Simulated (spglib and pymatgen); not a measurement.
# SmAsO4 structure problem

Space group I4₁/amd, origin choice 1 (No. 141); a = b = 7.2119 Å, c = 6.4055 Å, α = β = γ = 90.00°

```csv
atom,site,symmetry,x,y,z
Sm,4a,-4m2,0.0000,0.0000,0.0000
As,4b,-4m2,0.0000,0.0000,0.5000
O,16h,.m.,0.3204,0.0000,0.0790
```

**Question.** With the formal charges Sm +3, As +5, O -2, give the electrostatic site potentials and the Ewald energy per formula unit.

**Answer.** Ewald energy -285.85 eV per SmAsO4 (-27581 kJ/mol). Potentials: Sm (4a) -31.25 V, As (4b) -53.64 V, O (16h) 26.22 V (zero of potential: the cell average). This is the point-charge term alone, without repulsion, polarisation or covalency.

The structure is the DFT-relaxed one (GGA, GGA+U or r2SCAN) of Materials Project entry mp-12929. By spglib and pymatgen, symprec 0.01 Å.
